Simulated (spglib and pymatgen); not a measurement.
Rb in R-3m

```cif
data_Rb9
_chemical_formula_sum 'Rb9'
_space_group_name_H-M_alt 'R-3m :H'
_space_group_IT_number 166
_space_group_name_Hall '-R 3 2"'
_cell_length_a 5.07528
_cell_length_b 5.07528
_cell_length_c 38.06671
_cell_angle_alpha 90.000
_cell_angle_beta 90.000
_cell_angle_gamma 120.000
loop_
_atom_site_label
_atom_site_type_symbol
_atom_site_symmetry_multiplicity
_atom_site_Wyckoff_symbol
_atom_site_fract_x
_atom_site_fract_y
_atom_site_fract_z
_atom_site_occupancy
Rb1 Rb 3 a 0.00000 0.00000 0.00000 1
Rb2 Rb 6 c 0.00000 0.00000 0.22237 1
```

Task: What layers does a cut along (110) meet, and what is the surface unit cell?

Result: Surface mesh 8.791 Å × 13.023 Å, angle 103.0°, area 111.54 Å². The stacking repeats (up to a lateral shift) every 2.538 Å. Layers (atoms within 0.1 Å grouped), per mesh:

```json
[
 {"layer": "1", "height (Å)": "0.00", "atoms": "Rb3", "gap to next (Å)": "2.54"}
]
```

Coordinates from mp-867126 of the Materials Project (computed, not measured). Worked out with spglib and pymatgen to 0.01 Å.
